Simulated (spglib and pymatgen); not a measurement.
# LiO8 structure problem

Space group P1 (No. 1); a = 4.4770 Å, b = 5.5264 Å, c = 5.5268 Å, α = 70.19°, β = 71.72°, γ = 69.91°

```
atom  site  symmetry       x       y       z
----  ----  --------  ------  ------  ------
Li      1a         1  0.4516  0.4275  0.0328
O       1a         1  0.1555  0.1986  0.7402
O       1a         1  0.8540  0.2620  0.7710
O       1a         1  0.8228  0.7600  0.2695
O       1a         1  0.1243  0.6875  0.2482
O       1a         1  0.1636  0.7726  0.8106
O       1a         1  0.8378  0.2658  0.1857
O       1a         1  0.8596  0.8360  0.8646
O       1a         1  0.1476  0.1947  0.1131
```

Task: List the spots of the zero-order Laue zone for the beam along [001].

Result: one of each Friedel pair, out to 0.73 1/Å (kinematic intensities, thin crystal, no double diffraction; above 0.5 % of the strongest):

```csv
hkl,g (1/Å),d (Å),I (%)
010,0.199,5.013,1.4
100,0.244,4.098,52
110,0.271,3.689,4.4
1 -1 0,0.354,2.826,2.8
020,0.399,2.506,100
120,0.409,2.447,98
200,0.488,2.049,9.8
1 -2 0,0.520,1.923,5.4
220,0.542,1.845,0.6
2 -1 0,0.574,1.742,1.4
130,0.583,1.715,8.4
030,0.598,1.671,5.1
310,0.706,1.417,1.0
2 -2 0,0.708,1.413,29
300,0.732,1.366,50
320,0.735,1.361,21
```

Coordinates from mp-1236127 of the Materials Project (computed, not measured). (spglib and pymatgen; tolerance 0.01 Å.)
